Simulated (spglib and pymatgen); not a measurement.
Space group Cmmm (No. 65); a = 3.0901 Å, b = 4.4388 Å, c = 4.2714 Å, α = β = γ = 90.00°

| atom | site | symmetry | x | y | z |
|---|---|---|---|---|---|
| V | 2a | mmm | 0.0000 | 0.0000 | 0.0000 |
| W | 2c | mmm | 0.0000 | 0.5000 | 0.5000 |

Q: Generate every atomic position in the conventional cell.

A: 4 atoms, in fractional coordinates:

```
atom       x       y       z
----  ------  ------  ------
V     0.0000  0.0000  0.0000
V     0.5000  0.5000  0.0000
W     0.0000  0.5000  0.5000
W     0.5000  0.0000  0.5000
```

Structure: Materials Project mp-1216231, relaxed with DFT. (spglib and pymatgen; tolerance 0.01 Å.)
